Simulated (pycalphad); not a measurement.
Computed with pycalphad from the COST 507 light-alloy database (1999), at 1 atm. The database dates from 1999; later assessments differ in places, in temperatures and in the compounds included. Phase fractions are per mole of atoms. Kinetics are ignored, which matters at the lower temperatures.

Task: Give the equilibrium state of Al-30.4Cu (at.%) at 825 K.

Result: ALCU_THETA, fraction 0.895, with 31.8 Cu at.%; LIQUID, fraction 0.105, with 18.3 Cu at.%.

Task: Give the equilibrium state of Al-30.4Cu (at.%) at 450 K.

Result: ALCU_THETA, fraction 0.913, with 33.3 Cu at.%; FCC_A1, fraction 0.087, with 0.03 Cu at.%.

Database names, with the compositions (at.%) that they take in these runs: ALCU_THETA: Al 67 Cu 32. FCC_A1 is fcc.
